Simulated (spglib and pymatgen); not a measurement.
Simulated powder pattern, Fe Kα, λ = 1.93735 Å (kinematic, ideal powder, no thermal factors, no anomalous dispersion; the 14 strongest lines at most, above 1 %, up to 2θ = 90°):

| 2θ (°) | I/Imax (%) |
|---|---|
| 32.76 | 31 |
| 41.20 | 100 |
| 49.77 | 13 |
| 58.48 | 25 |
| 60.87 | 11 |
| 68.67 | 4.0 |
| 74.02 | 19 |
| 80.29 | 21 |
| 87.47 | 13 |
| 89.45 | 4.3 |

Question: To which candidate does the pattern belong?
A. PmI, P-6m2 (No. 187), a = b = 3.9663 Å, c = 4.6043 Å, α = β = 90.00°, γ = 120.00°
B. Pm2Se3, Pnma (No. 62), a = 11.4126 Å, b = 4.1422 Å, c = 11.1556 Å, α = β = γ = 90.00°
C. CrI3, P3₁12 (No. 151), a = b = 6.9685 Å, c = 20.7559 Å, α = β = 90.00°, γ = 120.00°
D. PmNd, P-6m2 (No. 187), a = b = 3.7416 Å, c = 5.8956 Å, α = β = 90.00°, γ = 120.00°

Answer: A, PmI, P-6m2 (No. 187), a = b = 3.9663 Å, c = 4.6043 Å, α = β = 90.00°, γ = 120.00°

Other candidates: PmNd, DFT-relaxed, Materials Project mp-1186614; CrI3, DFT-relaxed, Materials Project mp-1213805; Pm2Se3, DFT-relaxed, Materials Project mp-1232181.

Coordinates from mp-1186593 of the Materials Project (computed, not measured). (spglib and pymatgen; tolerance 0.01 Å.)
